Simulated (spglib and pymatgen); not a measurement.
Total pair distribution g(r) of the ideal crystal, all pairs weighted alike, broadened by a Gaussian of σ = 0.08 Å:

```
r (Å) | g(r)
      2.3 |  0.00
      2.4 | # 0.14
      2.5 | ######## 1.14
      2.6 | ################# 2.28
      2.7 | ######### 1.28
      2.8 | ### 0.43
      2.9 | ### 0.41
      3.0 | ########## 1.33
      3.1 | ########################## 3.53
      3.2 | ############################## 4.09
      3.3 | ####################### 3.17
      3.4 | ########### 1.49
      3.5 | ## 0.25
      3.6 |  0.05
      3.7 | ## 0.26
      3.8 | ##### 0.72
      3.9 | ####### 1.01
      4.0 | ##### 0.69
      4.1 | ## 0.23
      4.2 |  0.05
      4.3 | # 0.20
      4.4 | ########## 1.36
      4.5 | ################## 2.52
      4.6 | ######### 1.28
      4.7 | ## 0.23
      4.8 | # 0.09
      4.9 | ### 0.39
      5.0 | ##### 0.75
      5.1 | ###### 0.82
      5.2 | ###### 0.86
      5.3 | ###### 0.75
      5.4 | ####### 0.93
      5.5 | ############ 1.59
      5.6 | ########### 1.51
      5.7 | ############## 1.90
      5.8 | #################### 2.79
      5.9 | ############## 1.85
      6.0 | ### 0.45
```

Question: Which structure gives this pair distribution?
A. EuZnGe, P6₃mc (No. 186), a = b = 4.5027 Å, c = 7.6796 Å, α = β = 90.00°, γ = 120.00°
B. EuCuGe, Pnma (No. 62), a = 22.4792 Å, b = 4.5010 Å, c = 7.6376 Å, α = β = γ = 90.00°
C. Eu2Zn3Ge, Pmc2₁ (No. 26), a = 4.5534 Å, b = 7.7524 Å, c = 7.4901 Å, α = β = γ = 90.00°
D. Eu2ZnGe3, C2/m (No. 12), a = 9.0221 Å, b = 8.4682 Å, c = 8.6171 Å, α = γ = 90.00°, β = 121.50°

Answer: B, EuCuGe, Pnma (No. 62), a = 22.4792 Å, b = 4.5010 Å, c = 7.6376 Å, α = β = γ = 90.00°

Other candidates: EuZnGe, DFT-relaxed, Materials Project mp-1077099; Eu2Zn3Ge, DFT-relaxed, Materials Project mp-1103795; Eu2ZnGe3, DFT-relaxed, Materials Project mp-1102922.

Coordinates from mp-1198564 of the Materials Project (computed, not measured). Worked out with spglib and pymatgen to 0.01 Å.
